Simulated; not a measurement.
Excitons in MoS2 (2H monolayer).

The cell holds 3 atoms: 1 Mo and 2 S. Cell: a = 3.185 Å, b = 3.185 Å, c = 29.500 Å, α = 90.0°, β = 90.0°, γ = 120.0°. Vacuum lies along c.

```xyz
3
Lattice="3.1847 0.0000 0.0000 -1.5924 2.7581 0.0000 0.0000 0.0000 29.5000" Properties=species:S:1:pos:R:3
Mo    0.0000    1.8387   14.7500
S     1.5924    0.9194   16.3127
S     1.5924    0.9194   13.1873
```

The structure was relaxed with PBE. The runs that relaxed it are not among those shown. PAW set soft_1, made with PBE.

A Bethe-Salpeter run (PBE orbitals; 18×18×1 mesh, bands v4 to c4, scissors 0.743 eV, screening to 100 eV, broadening 0.05 eV) has a direct gap of 2.42 eV among its transition levels; the Coulomb interaction is cut off across the vacuum.

Q: How strongly is the lowest exciton bound, is it bright, and where is the triplet?

The lowest singlet lies at 1.890 eV, 0.528 eV below the direct gap of 2.418 eV and is bright. The lowest triplet lies 39 meV below the lowest singlet; electron-hole exchange lifts the singlet. Averaged over the axes, the tallest peak within the window lies at 3.6 eV without the electron-hole terms and at 2.6 eV with them, not always the same feature; heights are per volume of the cell and fall as the vacuum grows.

Limits: static screening, a rigid shift from a G0W0 run not at the basis limit; no spin-orbit coupling.

The run (G0W0 and BSE, PBE, MoS2, 3 atoms, k-mesh 18×18×1, cutoff 420 eV, 148 empty bands, screening cutoff 100 eV, plasmon pole) took 2.3 min on 1 × NVIDIA H100 80GB HBM3 (shared by up to 6 runs) with 3 threads of AMD EPYC 7R13 (Zen 3), shared host.

[Paths, hosts, dates, memory and timing lines, banners, echoed tables and standing remarks are left out of the program output.]

[Logs are printed without paths, hosts, clocks, repeated set-up lines and the standing remarks that a program may print on its own settings, such as how far it seeks lower states.]

[Runs of the session that timed out or met a known fault of the program may be left out.]

[Cells called generated may have been cut or substituted from an entry of the Crystallography Open Database or the Materials Project.]

[Hosts, paths, dates, database ids (printed as entryN), source tags and the programs' standing remarks are cut or masked in the printed files.]
